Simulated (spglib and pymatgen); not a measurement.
La2CuSnO6: one structure

Space group P2₁/m (No. 11); a = 7.856 Å, b = 7.845 Å, c = 8.716 Å, α = 90.00°, β = 91.91°, γ = 90.00°

| atom | site | symmetry | x | y | z |
|---|---|---|---|---|---|
| La | 2e | m | 0.7153 | 0.2500 | 0.2267 |
| La | 2e | m | 0.2030 | 0.2500 | 0.2456 |
| La | 2e | m | 0.2293 | 0.2500 | 0.8062 |
| La | 2e | m | 0.2855 | 0.7500 | 0.2105 |
| Cu | 2a | -1 | 0.0000 | 0.0000 | 0.0000 |
| Cu | 2b | -1 | 0.5000 | 0.0000 | 0.0000 |
| Sn | 2c | -1 | 0.0000 | 0.0000 | 0.5000 |
| Sn | 2d | -1 | 0.5000 | 0.5000 | 0.5000 |
| O | 2e | m | 0.5303 | 0.2500 | 0.0070 |
| O | 2e | m | 0.4775 | 0.2500 | 0.4114 |
| O | 2e | m | 0.0798 | 0.2500 | 0.5455 |
| O | 2e | m | 0.0355 | 0.7500 | 0.0302 |
| O | 4f | 1 | 0.2477 | 0.5417 | 0.4182 |
| O | 4f | 1 | 0.4381 | 0.0542 | 0.7234 |
| O | 4f | 1 | 0.2488 | 0.0356 | 0.0397 |
| O | 4f | 1 | 0.9439 | 0.0574 | 0.2731 |

List the spots of the zero-order Laue zone for the beam along [101].

one of each Friedel pair, out to 0.72 1/Å (kinematic intensities, thin crystal, no double diffraction; above 0.5 % of the strongest):

```csv
hkl,g (1/Å),d (Å),I (%)
020,0.255,3.922,7.4
2 0 -2,0.337,2.966,83
2 1 -2,0.360,2.774,8.5
2 -1 -2,0.360,2.774,8.5
2 2 -2,0.423,2.366,9.6
2 -2 -2,0.423,2.366,9.6
2 3 -2,0.510,1.961,12
2 -3 -2,0.510,1.961,12
040,0.510,1.961,100
2 4 -2,0.611,1.636,38
2 -4 -2,0.611,1.636,38
4 0 -4,0.674,1.483,15
4 1 -4,0.686,1.457,7.2
4 -1 -4,0.686,1.457,7.2
4 2 -4,0.721,1.387,1.9
4 -2 -4,0.721,1.387,1.9
```

The structure is the DFT-relaxed one (GGA, GGA+U or r2SCAN) of Materials Project entry mp-14735. By spglib and pymatgen, symprec 0.01 Å.
